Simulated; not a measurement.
A user runs the unnamed code on a (001) slab of Tc (parent structure as set up here; 4 atoms in the cell) and asks whether the run is sound. The aim is a self-consistent single point with DFT, PBEsol, plane waves, default PAW files made with PBE.

Cell that was meant: a = 2.7373 Å, b = 2.7373 Å, c = 22.6054 Å, α = 90.00°, β = 90.00°, γ = 120.00°.

Part of the input:

Input for the unnamed code:
```yaml
    - { symbol: Tc, position_ang: [-0.000001, 1.580381, 8.000006] }
    - { symbol: Tc, position_ang: [1.368651, 0.790189, 12.403606] }
basis:
  ecutwfc: 11.0 Ry
kpoints:
  mp_grid: { grid: [11, 11, 1] }
hamiltonian:
```

Output, abridged:

```
   [... lines left out ...]
k-points: 16 of 121 (time reversal used)
PAW frozen core: Tc, regenerated for the run's functional, and the local potential with it
Initial density: superposition of atomic densities (neutral atoms: chi_scale 0, normalization atom)
Initial wavefunctions: pseudopotential atomic-orbital guess
Eigensolver: davidson
Functional: x = pbesol(κ = 0.804, μ = 0.12345679012345678), c = pbesol(β = 0.046)
SCF iter   1: F=—  HF=-21136.138322 eV  |F-HF|=—  |Δ(HF+E_count)|=         —  Δρ=3.38e-1  dr2=1.24e2  ethr=3.10e-3  ⟨swp⟩=7.2  Hψ=2781  notcnv=0
all-band conjugate gradients solve this SCF's bands
preconditioner: auto → LDOS
SCF iter   2: F=—  HF=-21064.601074 eV  |F-HF|=—  |Δ(HF+E_count)|=    7.15e1  S|Δr|=    0.00e0  Δρ=6.32e-2  dr2=5.91e0  ethr=3.10e-3  ⟨swp⟩=4.0  Hψ=1904  notcnv=0  defer=13
   [... lines left out ...]
SCF iter   7: F=—  HF=-21062.728303 eV  |F-HF|=—  |Δ(HF+E_count)|=   3.27e-5  S|Δr|=    0.00e0  Δρ=4.79e-5  dr2=1.37e-5  ethr=2.32e-7  ⟨swp⟩=3.3  Hψ=1244  notcnv=0  defer=5
SCF iter   8: F=—  HF=-21062.728315 eV  |F-HF|=—  |Δ(HF+E_count)|=   1.20e-5  S|Δr|=    0.00e0  Δρ=1.64e-5  dr2=5.38e-7  ethr=2.29e-8  ⟨swp⟩=2.2  Hψ=1039  notcnv=0  defer=5
SCF iter   9: F=-21062.728315 eV  HF=-21062.728315 eV  |F-HF|=3.38e-8  |Δ(HF+E_count)|=   2.63e-7  S|Δr|=    0.00e0  Δρ=3.43e-6  dr2=4.59e-8  ethr=1.67e-10  ⟨swp⟩=11.8  Hψ=3067  notcnv=0
SCF 1 converged in 9 iterations: F = -21062.728315 eV  dr2 = 4.59e-8
Stability not checked (fill_not_monotonic)
Free energy (F): -21062.728315 eV
Internal energy: -21062.745161 eV  (E = F + TS)
E sigma→0 (E₀):  -21062.732526 eV
Entropy (-TS):   0.016847 eV (4.212 meV/atom)
Fermi energy:    5.735132 eV
--- Forces (eV/Å), atoms counted from 1 ---
  atom   1  Tc     0.00000000     0.00000000   -11.29908509
  atom   2  Tc     0.00000000    -0.00000000    -3.31723802
  atom   3  Tc    -0.00000000     0.00000000    10.28161051
  atom   4  Tc    -0.00000000    -0.00000000     4.33503570
--- Stress (GPa, compression-positive) ---
      -86.657277      -0.000000       0.000000
       -0.000000     -86.657277       0.000000
        0.000000       0.000000     -74.708579
  P = ⅓ Tr σ = -82.6744 GPa (-826.744 kbar)
  The stress holds the Pulay correction. Without it, at fixed plane waves, as pw.x and ABINIT print it: P = -701.5197 GPa
```

Q: Is anything amiss in this input, and did it matter?

A: The run is not sound. The fault is a basis or grid far too coarse for these potentials. The error of an incomplete plane-wave basis or grid does not cancel at such settings. To fix it, restore the cutoff that the potentials need and check convergence. The run converged in 9 iterations without an error; against the sound input the free energy goes up by 71.4 eV/atom and the largest force goes from 1.766 to 11.30 eV/Å.

The sound input it was made from differs as follows (other fixes are possible):
```diff
-  ecutwfc: 11.0 Ry
+  ecutwfc: 36.7 Ry
```

With that input, the run converged in 9 iterations: free energy E − TS (on the zero of these files) -21348.3063 eV; Fermi level (on the code's own zero) 5.77 eV; pressure averaged over the cell with its vacuum -6.69 GPa; largest force (vector length) 1.766 eV/Å (DFT, PBEsol, plane waves, default PAW files made with PBE).

On the sound input: the starting cell was generated: these elements placed on a structure prototype, without a prior relaxation; it need not be a known phase or ordering of this composition. The slab is cut from that crystal, and its faces are unrelaxed. Spin polarisation is off. The two faces of this cut differ, and no dipole correction was used. Forces in this geometry exceed 1 eV/Å. The cutoff lies below the one recommended for these files.
